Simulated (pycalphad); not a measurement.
All values are pycalphad results on the COST 507 light-alloy database (1999) (1 atm), not direct measurements. The database dates from 1999; later assessments differ in places, in temperatures and in the compounds included. Amounts are mole fractions of atoms. Diffusion is slow at the low end, where real alloys seldom reach equilibrium.

Problem. Give the equilibrium state of Ti-77.8Nb (at.%) at 500 K.

Solution. 
```
T = 500.00 K, P = 101325 Pa, N = 1 mol of atoms
G = -18985 J/mol, H = 5367 J/mol, S = 48.70 J/(mol K)  (SER reference)
chemical potentials (J/mol): Ti -16849, Nb -19595
phase             fraction      x(Ti)      x(Nb)
BCC_A2              0.7853     0.0097     0.9903
HCP_A3              0.2147     0.9986     0.0014
```

Problem. Give the equilibrium state of Ti-77.8Nb (at.%) at 2500 K.

Solution. 
```
T = 2500.00 K, P = 101325 Pa, N = 1 mol of atoms
G = -183602 J/mol, H = 83926 J/mol, S = 107.01 J/(mol K)  (SER reference)
chemical potentials (J/mol): Ti -200690, Nb -178726
phase             fraction      x(Ti)      x(Nb)
BCC_A2              0.5438     0.1754     0.8246
LIQUID              0.4562     0.2775     0.7225
```

BCC_A2 is bcc; HCP_A3 is hcp.
